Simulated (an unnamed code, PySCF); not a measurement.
Species: BNH, net charge 0, doublet state. 
Geometry from a B3LYP-D3(BJ)/def2-TZVP (unnamed code) optimisation:
SMILES: N=[B]
```xyz
3

B      0.0000     0.0000    -0.8356
N      0.0000     0.0000     0.3981
H      0.0000     0.0000     1.3912
```
Charge 0, spin multiplicity 2.

Quantity: vertical ionisation energy (to the triplet state of charge +1; each state is the SCF solution reached for its spin), in eV. Correlated levels leave the core frozen; radicals and triplets are spin-unrestricted; no spin-orbit term is included. Non-relativistic. CBS marks a two-point X^-3 extrapolation of the correlation energy; Hartree-Fock from the larger set. [CCSD(T)-MP2]/basis is that difference in the basis named.

```tsv
level	program	vertical ionisation energy (eV)	minus last row
HF/aug-cc-pVDZ	unnamed code	9.87	-1.86
HF/aug-cc-pVTZ	unnamed code	9.84	-1.89
r2SCAN/def2-TZVPD	unnamed code	11.46	-0.27
PBE0/def2-TZVPD	unnamed code	11.49	-0.24
BHLYP/def2-TZVPD	unnamed code	11.20	-0.53
M06-2X/def2-TZVPD	PySCF	11.64	-0.09
wB97M-V/def2-TZVPD	unnamed code	11.52	-0.21
B2PLYP/def2-TZVPD	unnamed code	11.58	-0.15
MP2/def2-TZVPPD	unnamed code	11.69	-0.04
MP2/aug-cc-pVQZ	unnamed code	11.77	0.04
RI-MP2/aug-cc-pVQZ	unnamed code	11.77	0.04
SCS-MP2/aug-cc-pVTZ	unnamed code	11.58	-0.15
SCS-MP2/def2-QZVPPD	unnamed code	11.62	-0.11
CCSD/aug-cc-pVDZ	unnamed code	11.41	-0.32
CCSD/def2-SVPD	unnamed code	11.46	-0.27
CCSD/aug-cc-pVTZ	unnamed code	11.49	-0.24
CCSD/CBS(def2-TZVPPD,def2-QZVPPD)	unnamed code	11.55	-0.18
CCSD(T)/def2-TZVPPD	unnamed code	11.63	-0.10
RI-MP2/CBS(def2-TZVPPD,def2-QZVPPD)+[CCSD(T)-MP2]/def2-QZVPPD	unnamed code	11.73	0.00
CCSD(T)/CBS(def2-TZVPPD,def2-QZVPPD)	unnamed code	11.72	-0.01
CCSD(T)/CBS(aug-cc-pVTZ,aug-cc-pVQZ)	unnamed code	11.73	0.00
```

For comparison, minus the highest occupied orbital energy (PySCF): 7.95 eV at TPSSh/def2-TZVPD, 9.15 eV at MN15/def2-TZVPD, 7.47 eV at BP86/def2-TZVPD.
